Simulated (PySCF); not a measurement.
SMILES OB(C#C[Si](C)(C)C)O, GFN2-xTB optimised geometry.

```
20

Si    -0.18    -2.50     0.00
C     -0.86    -3.36    -1.56
C      1.73    -2.50     0.00
C     -0.85    -3.35     1.57
C     -0.77    -0.73     0.00
C     -1.14     0.42    -0.03
B     -1.63     1.88     0.00
O     -1.59     2.61    -1.12
O     -2.12     2.45     1.14
H     -0.53    -4.40    -1.61
H     -0.52    -2.86    -2.46
H     -1.94    -3.35    -1.57
H      2.12    -3.51    -0.01
H      2.12    -1.98    -0.87
H      2.12    -1.99     0.88
H     -1.93    -3.32     1.61
H     -0.54    -4.39     1.62
H     -0.48    -2.85     2.47
H     -1.91     3.51    -1.01
H     -2.14     1.90     1.92
```

Density from PBE0/def2-SVP in PySCF 2.14.0 at that geometry.

Minimum of the electron density along straight lines between bonded atoms, close to the bond critical point (lines longer than 1.1 times the sum of covalent radii, or with two minima, are not listed):

```tsv
bond	length / Å	ρ at the minimum / e bohr⁻³	∇²ρ there / e bohr⁻⁵	position (fraction from the first atom)
Si1–C2	1.906	0.111	0.31	0.38
Si1–C3	1.907	0.110	0.31	0.38
Si1–C4	1.909	0.110	0.31	0.38
Si1–C5	1.861	0.108	0.40	0.39
C5–C6	1.211	0.405	…	0.50
C6–B7	1.536	0.181	…	0.68
B7–O8	1.348	0.211	1.14	0.33
B7–O9	1.366	0.200	1.08	0.33
C2–H10	1.087	0.271	-0.96	0.62
C2–H11	1.086	0.272	-0.98	0.63
C2–H12	1.086	0.272	-0.97	0.62
C3–H13	1.086	0.271	-0.96	0.62
C3–H14	1.086	0.272	-0.98	0.63
C3–H15	1.086	0.272	-0.97	0.62
C4–H17	1.086	0.271	-0.96	0.62
C4–H18	1.086	0.272	-0.97	0.62
O8–H19	0.958	0.358	-2.43	0.82
O9–H20	0.955	0.361	-2.50	0.82
```

Complete the blanks.


- C5–C6, ∇²ρ there / e bohr⁻⁵: -1.17
- C6–B7, ∇²ρ there / e bohr⁻⁵: -0.01
